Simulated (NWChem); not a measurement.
|  | SMILES | formula | geometry optimised at |
|---|---|---|---|
| A | [OH][GeH] | GeH2O, singlet | PBE-D3(BJ)/def2-SVP |
| B | BS | BH3S | PBE0/def2-SVP |
| C | C[C@@H](F)[SiH2]Cl | C2H6ClFSi | PBE-D3(BJ)/def2-SVP |
| D | C1=NCO[SiH2]1 | C2H5NOSi | PBE0/def2-SVP |

### Question
Rank by lowest singlet excitation energy, lowest first, as NWChem gives it at PBE/def2-SVP, TDA. Flexible species stand in one conformer each, which need not be the lowest.

### Answer
A (3.36 eV), D (4.58 eV), B (5.89 eV), C (6.34 eV)
